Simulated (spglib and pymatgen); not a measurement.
## TmMg₃: a form to analyse

```yaml
crystal:
  lattice:
    - [4.93369, 0.00000, 0.00000]
    - [0.00000, 4.93369, 0.00000]
    - [0.00000, 0.00000, 4.01212]
  atoms:
    - { symbol: Tm, position: [0.50000, 0.50000, 0.00000] }
    - { symbol: Mg, position: [0.00000, 0.00000, 0.00000] }
    - { symbol: Mg, position: [0.50000, 0.00000, 0.50000] }
    - { symbol: Mg, position: [0.00000, 0.50000, 0.50000] }
```

Task: Convert this structure to an XYZ file.

Result: 
```xyz
4
Lattice="4.9337 0.0000 0.0000 0.0000 4.9337 0.0000 0.0000 0.0000 4.0121" Properties=species:S:1:pos:R:3 pbc="T T T"
Tm     2.4668     2.4668     0.0000
Mg     0.0000     0.0000     0.0000
Mg     2.4668     0.0000     2.0061
Mg     0.0000     2.4668     2.0061
```

Structure: Materials Project mp-1187597, relaxed with DFT. By spglib and pymatgen, symprec 0.01 Å.
